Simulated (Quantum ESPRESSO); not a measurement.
Field gradients of AlP from PBE PAW (JTH datasets; density from pw.x of a modified build of Quantum ESPRESSO, gradients reconstructed from it by a script). The input of pw.x:

```
&CONTROL
  calculation = 'scf'
  prefix = 'x'
  pseudo_dir = './pseudo'
  outdir = './out'
  tprnfor = .true.
/
&SYSTEM
  ibrav = 0
  nat = 4
  ntyp = 2
  ecutwfc = 40
  ecutrho = 160
  occupations = 'fixed'
  nbnd = 12
/
&ELECTRONS
  conv_thr = 1e-11
/
ATOMIC_SPECIES
Al 26.982 Al.GGA_PBE-JTH.UPF
P 30.974 P.GGA_PBE-JTH.UPF
CELL_PARAMETERS angstrom
    3.824845274156     0.000000000000     0.000000000000
   -1.912422637078     3.312413172964     0.000000000000
    0.000000000000     0.000000000000     6.468268800000
ATOMIC_POSITIONS crystal
Al     0.333333000000     0.666667000000     0.002296709600
Al     0.666666333333     0.333333666667     0.502296709600
P      0.333333000000     0.666667000000     0.372703290400
P      0.666666333333     0.333333666667     0.872703290400
K_POINTS automatic
7 7 4 0 0 0
```
The cell was made here from a computed Materials Project entry: strained by +2 % along the unique axis and by -1 % across it, atoms relaxed (PBE without dispersion, pw.x of Quantum ESPRESSO, symmetry kept). The parent is AlP in P6₃mc; whether this form has been observed was not checked. Stability against distortions was not tested.

Vzz is the sum of three terms, each taken along its main axis: the smooth valence density, the ions (nucleus and frozen core) with the augmentation charges of all other spheres, and the all-electron minus smooth density in the atom's own sphere. The split hangs on the datasets.  Cores are frozen. Against all-electron runs on small test molecules, this scheme's |Vzz| missed by −7 % on Al. P had no test against all-electron runs.

```json
[
 {"site": "Al (atoms 1, 2)", "smooth valence density": "0.000", "ions and other spheres": "0.002", "own sphere": "[?]", "Vzz (a.u.)": "[?]"},
 {"site": "P (atoms 3, 4)", "smooth valence density": "0.008", "ions and other spheres": "-0.001", "own sphere": "[?]", "Vzz (a.u.)": "[?]"}
]
```

Problem. Some entries are withheld; supply them.

Solution. 
- Al (atoms 1, 2), own sphere: 0.029
- Al (atoms 1, 2), Vzz (a.u.): 0.030
- P (atoms 3, 4), own sphere: 0.112
- P (atoms 3, 4), Vzz (a.u.): 0.118
